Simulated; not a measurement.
# Unnamed-code run on ZrO2 (P4_2/nmc, 6 atoms in the cell): self-consistent single point

Method of the run: HSE06, default PAW files made with PBE (plane waves; the unnamed code).

This input was run:

Input for the unnamed code:
```yaml
crystal:
  lattice:
    - [3.513406, 0.000000, 0.000000]
    - [0.000000, 3.513406, 0.000000]
    - [0.000000, 0.000000, 5.099234]
  atoms:
    - { symbol: Zr, position_ang: [0.000000, 0.000000, 0.000000] }
    - { symbol: Zr, position_ang: [1.756703, 1.756703, 2.549617] }
    - { symbol: O, position_ang: [0.000000, 1.756703, 1.538796] }
    - { symbol: O, position_ang: [0.000000, 1.756703, 4.088413] }
    - { symbol: O, position_ang: [1.756703, 0.000000, 1.010821] }
    - { symbol: O, position_ang: [1.756703, 0.000000, 3.560438] }
basis:
  ecutwfc: 420.0
kpoints:
  mp_grid:
    grid: [5, 5, 3]
hamiltonian:
  xc: hse06
  pseudopotentials:
    kind: paw
scf:
  occupations:
    method: fermi_dirac
    width: 0.02
output:
  forces: true
  eigenvalues: true
  stress: true
```

The program printed (abridged):

```
WARN output.stress: scf.convergence.dr2_threshold = 1e-7 eV (the SCF's general default) is looser than the 6e-10 eV advised for a printed stress (1e-10 eV for …
WARN output.stress: scf.exx.energy_threshold = 1e-6 eV is looser than the 6e-8 eV advised for a stress under a hybrid functional (1e-8 eV for each atom of the …
WARN dft: RAYON_NUM_THREADS=1 ignored (pool sized by the plan → 1); use --threads N
Pseudopotentials: kind: paw
Pseudopotential: Zr, paw, valence charge 12
Pseudopotential: O, paw, valence charge 6
Crystal: 6 atoms, lattice volume = 62.945 Å³
Basis set: ecut = 420 eV, 1237 PW (Γ), exchange–correlation on 48×48×72 points (8 copies of the dense FFT grid, shifted against one another)
Bands: 30, of which v1, the nominal top of the filled ones, is band 24 counted from 1 (23 counted from 0)
Symmetry: 16 space group operations
Space group: P42/nmc (ITA 137), of the structure as read, at distance tolerance 4.0e-5 Å
k-points: 12 of 75
PAW frozen core: Zr, regenerated for the run's functional, and the local potential with it
PAW frozen core: O, regenerated for the run's functional, and the local potential with it
Initial density: superposition of atomic densities (neutral atoms: chi_scale 0, normalization atom), corrected by the library's trained network
Initial wavefunctions: pseudopotential atomic-orbital guess
Eigensolver: davidson
Functional: x = pbe(κ = 0.804, μ = 0.2195149727645171), c = pbe(β = 0.06672455060314922), warm-up for x = pbe(κ = 0.804, μ = 0.2195149727645171) + 0.25 (exact − pbe) at short range (hse, ω = 0.20786987370883472 Å⁻¹), c = pbe(β = [...]
   [... inner SCF lines left out ...]
SCF 1 stopped early in 2 iterations: F = -10647.425328 eV  dr2 = 5.67e-4
Functional: x = pbe(κ = 0.804, μ = 0.2195149727645171) + 0.25 (exact − pbe) at short range (hse, ω = 0.20786987370883472 Å⁻¹), c = pbe(β = 0.06672455060314922); HSE06 as pw.x's `hse` composes it (authors' and Libxc's form: `xc: wpbeh`)
Exchange kernel: α = 0.2500, screened, ω = 0.2079 Å⁻¹, Wigner–Seitz truncation, v(0) = 1037.5243 eV·Å³, q-mesh 5×5×3, nearest image of the exchange supercell L = 15.30 Å, pair-density grid 24×24×30, without the augmentation charges, whose exchange [...]
SCF 2 stopped early in 7 iterations: F = -10651.959883 eV  dr2 = 6.22e-6
hybrid outer 1: dexx = +3.190e-2 eV, tail = 5.04e-5 eV
Exchange kernel: α = 0.2500, screened, ω = 0.2079 Å⁻¹, Wigner–Seitz truncation, v(0) = 1037.5243 eV·Å³, q-mesh 5×5×3, nearest image of the exchange supercell L = 15.30 Å, pair-density grid 24×24×30, without the augmentation charges, whose exchange [...]
SCF 3 converged in 5 iterations: F = -10651.959765 eV  dr2 = 3.73e-10
hybrid outer 2: dexx = +1.420e-6 eV, tail = 9.46e-9 eV, Δε = 3.03e-3 eV (about 4.85e-5 eV left of the loop's levels), ΔF = 5.65e-3 eV/Å (tail 4.15e-4)
hybrid SCF converged: 2 outer / 12 inner (+2 warm-up), last move |dexx| = 1.42e-6 eV, tail = 9.46e-9 eV
Stability not checked (fock_operator)
Free energy (F): -10651.959765 eV
Frozen-core exchange: fock
Harris-Foulkes:  -10651.959765 eV  (|F-HF|=1.35e-10)
Internal energy: -10651.959765 eV  (E = F + TS)
E sigma→0 (E₀):  -10651.959765 eV
Fermi energy:    14.208807 eV
--- Per-component energies (eV) ---
  E_band       = -184.477250
  E_kinetic    = 1391.976229
  E_local      = -2231.158362  (includes V_loc(G=0)·N_el)
  E_nonlocal   = 336.227639
  E_hartree    = 742.364069
  E_xc         = -502.938198
  E_vxc        = -612.537398  (∫ρ·V_xc dr)
  E_exx        = -142.947492  (= α·E_x^exact, valence–valence)
  E_paw        = -6524.824798  (= ΣΔE_a)
  E_vpaw       = -267.828845  (= ΣTr[D̂ρ^β])
  E_aug_tail   = 0.009938  (compensation charges beyond the density's cutoff)
  E_ewald      = -3719.773953
  E_core_change = -0.894838  (= ΣΔE_core)
  E_smearing   = -0.000000  (= −TS)
  E_closure    = 0.000000  (closes the sum)
  Σ components = -10651.959765   (vs F -10651.959765, Δ=0.00e0)
--- Forces (eV/Å), atoms counted from 1 ---
  atom   1  Zr     0.00000000     0.00000000    -0.00000000
  atom   2  Zr     0.00000000     0.00000000     0.00000000
  atom   3  O      0.00000000     0.00000000    -0.36080499
  atom   4  O      0.00000000     0.00000000    -0.36080499
  atom   5  O      0.00000000     0.00000000     0.36080499
  atom   6  O      0.00000000     0.00000000     0.36080499
  max |Σ_I F_I| component: 1.11e-16 eV/Å
--- Stress (GPa, compression-positive) ---
       18.755585       0.000000       0.000000
        0.000000      18.755585       0.000000
        0.000000       0.000000      15.958359
  P = ⅓ Tr σ = 17.8232 GPa (178.232 kbar)
  The stress holds the Pulay correction. Without it, at fixed plane waves, as pw.x and ABINIT print it: P = 17.2151 GPa
--- Band table (eV; the first three rows and the last of 12) ---
  k-point 0: bands = ["-38.5983", "-38.5127", "-16.1723", "-15.3280", "-15.3280", "-15.1149", "-15.0956", "-15.0956", "-8.2872", "-6.9108", "-5.7945", "-5.7829", "5.5772", "5.8092", "6.0247", "6.0247", "8.5075", "8.5075", "9.7793", "9.7793", [...]
  k-point 1: bands = ["-38.5770", "-38.5342", "-15.9460", "-15.4247", "-15.2712", "-15.2712", "-15.1545", "-15.1545", "-7.6824", "-6.6477", "-6.4830", "-6.0582", "6.4050", "6.4050", "6.5442", "6.9564", "7.4776", "7.4776", "8.8615", "9.4697", [...]
  k-point 2: bands = ["-38.5807", "-38.5113", "-16.0442", "-15.5883", "-15.3975", "-15.2959", "-15.1519", "-15.1074", "-7.7963", "-6.6767", "-5.9239", "-5.9104", "5.5853", "6.0008", "6.3262", "7.1872", "8.0147", "8.4983", "9.3694", "9.5497", [...]
  k-point 11: bands = ["-38.5080", "-38.5038", "-16.0678", "-16.0402", "-15.7665", "-15.6845", "-15.3035", "-15.2928", "-6.3364", "-6.2897", "-5.9480", "-5.8225", "6.0366", "6.1744", "7.2967", "7.5042", "8.1046", "8.4867", "9.0661", "9.6597", [...]
```

The run converged, with 14 iterations in all over 3 SCF loops.

The starting cell comes from a database of computed structures (which also holds hypothetical and non-ambient phases and stackings), without a prior relaxation at this level. Its lattice was rescaled by a random factor within 2.5 % of one. With a pressure of about 18 GPa the cell is away from its equilibrium volume at this level. The unnamed code's pressure includes its estimate of the finite-basis (Pulay) stress. Without the estimate this run gives 17.22 GPa.

Cost on one core of a shared machine: roughly 40 s.
